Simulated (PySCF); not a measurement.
Gas-phase reaction: 3 AlH + 4 Cl + F2 = AlH3 + 2 AlCl2F

Computed with PySCF (xtb for GFN2) and rigid-rotor harmonic-oscillator thermochemistry at 1 bar. † marks an energy on the PBE0/def2-TZVP geometry and frequencies; other levels use their own. Open shells (unrestricted): Cl (multiplicity 2); the rest are closed-shell singlets. GFN2 has no spin-polarisation term. Spin-orbit splitting is ignored; it lowers the true energy and changes the entropy of Cl. AlH3: computed as isolated molecules; such fragments, hydroxides, amides, oligomers or adducts are transient or little studied in the gas.

GFN2-xTB gives ΔH°(298 K) = -2909 kJ.

### Question
What do HF/def2-TZVP†, LDA/def2-TZVP†, PBE0/def2-SVP† give?

### Answer
HF/def2-TZVP†: -2417 kJ; LDA/def2-TZVP†: -2876 kJ; PBE0/def2-SVP†: -2653 kJ. For scale, ΔH°(298 K) is -2909 kJ at this level, -2685 kJ at ωB97M-V/def2-TZVP†, and runs from -2909 to -2348 kJ over the 20 levels computed († marks an energy on the PBE0/def2-TZVP geometry).
